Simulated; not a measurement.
Species: AlH₂, charge 1, multiplicity 1. 
Geometry from a B3LYP-D3(BJ)/def2-TZVP optimisation:
```
Al
H 1 1.5491
H 1 1.5491 2 180.00
```
Charge +1, spin multiplicity 1.

Basis-set convergence of Hartree-Fock and MP2 correlation energies (hartree) with the program. Correlated levels leave the core frozen unless marked. No spin-orbit coupling. Non-relativistic.

| basis | functions | E(HF) | E(corr, MP2) |
|---|---|---|---|
| def2-SVP | 28 | -242.70015 | -0.05053 |
| def2-TZVPP | 70 | -242.78519 | -0.06063 |
| def2-QZVPP | 130 | -242.79221 | -0.06490 |

Extrapolating the two largest sets (X = 3 and 4) as X^-3: E(corr) = (64·(-0.06490) - 27·(-0.06063))/37 = -0.0680 Eh, an estimate of the basis-set limit. The largest set recovers 95.4 % of it, the smallest 74.3 %.
